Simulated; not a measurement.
Job for the program: R-wB97X-V/def2-TZVPPD on PH3 (SMILES P) with ghost functions, monomers drawn apart or pushed together. Files ending in .json are basis or fitting sets from the Basis Set Exchange.

Input for the program:
```yaml
crystal:
  periodic: [false, false, false]
  atoms:
    - {symbol: P, position_ang: [-0.48406580, -0.46316759, 0.00167095]}
    - {symbol: H, position_ang: [0.54724184, -1.35074900, 0.39516458]}
    - {symbol: H, position_ang: [-0.61490436, -1.03029662, -1.29180492]}
    - {symbol: H, position_ang: [0.41494728, 0.54533969, -0.42539514]}
basis:
  gaussian:
    orbitals: def2-TZVPPD.json
    ghost_atoms:
      - {symbol: F, position_ang: [0.63074344, 0.68853438, 3.45754369]}
      - {symbol: C, position_ang: [-0.40002485, 0.07638285, 4.11013391]}
      - {symbol: F, position_ang: [-0.07223433, -1.23304429, 4.29404899]}
      - {symbol: H, position_ang: [-1.28816397, 0.13001428, 3.48027455]}
      - {symbol: H, position_ang: [-0.52004867, 0.54808321, 5.08658580]}
hamiltonian:
  xc: {name: wB97X-V}
scf: {lower_state_search: off}
```

Output:

```
WARN dft: RAYON_NUM_THREADS=1 ignored (pool sized by the plan → 1); use --threads N
Functional definition: wB97X-V
these checks for a lower state are left out or cut short: stability, starts, cluster_reference, orbital_swaps, neighbouring_geometries, increment
integrals: 0.21 GiB planned
1146 factors; their error is unknown
integrals: 0.24 GiB planned
348 factors; integrals over basis functions are off by at most 4.1e-5 eV
mean field: 1.53 GiB planned
mean field evaluation 1: about -9335.8900 eV, gradient 6.9e0 eV
mean field evaluation 2: about -9336.0917 eV, gradient 3.2e0 eV
mean field evaluation 4: about -9336.1202 eV, gradient 1.8e-1 eV
mean field evaluation 8: about -9336.1246 eV, gradient 3.6e-2 eV
mean field -9336.12463983 eV, -343.0962522611 hartree, gradient 8.5e-6 eV, S^2 0.000000; 0 other end points of the search recorded, 0 dependent functions left out
reference -9336.12463804 eV, -343.0962521955 hartree; 9, 9 occupied and 241, 241 virtual orbitals, 1146 factors
Total energy: -9336.12463804 eV, -343.0962521955 hartree
Checks for a lower state left out: stability, starts, cluster_reference, orbital_swaps, neighbouring_geometries, increment
```

The run converged.

Cost: roughly 8 core-seconds.
